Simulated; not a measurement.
Consider Al vacancy in Ti2AlC (P6_3/mmc), neutral cell. All values below come from PBE, PAW (plane waves to 420 eV).

72-site cell at the relaxed PBE lattice, a 2×2×1 k-point mesh through Γ, smearing 0.10 eV, spin-restricted, no finite-size correction. No zero-point or tunnelling terms. Forms of the defect that were not tried may lie lower.

Barriers: single points on a 3×3×2 k-point mesh shifted by half a step along c at the bands' geometries.

The step: one Al atom jumps into the vacancy from a nearby Al site; the atom moves 3.14 Å along (-1.02, 0.00, 0.00) of the unit cell; the moving atom starts with neighbours Al at 3.00, Al at 3.04, Al at 3.05, Al at 3.09, Al at 3.11; 2 Ti at 2.88, 2 Ti at 2.89, 2 Ti at 2.90 Å and ends with Al at 3.00, Al at 3.04, Al at 3.05, Al at 3.09, Al at 3.11; 2 Ti at 2.88, 2 Ti at 2.89, 2 Ti at 2.90 Å.

**Question.** Estimate the migration barrier of this step that PBE, PAW returns for this input.

**Answer.** 0.80 eV, the same both ways. At the saddle the moving atom has neighbours Al at 2.60, Al at 2.98; 2 Ti at 2.69, 4 Ti at 3.07 Å. The saddle point's order was not checked, and it lies on a symmetry element of the cell, where a band can be held.
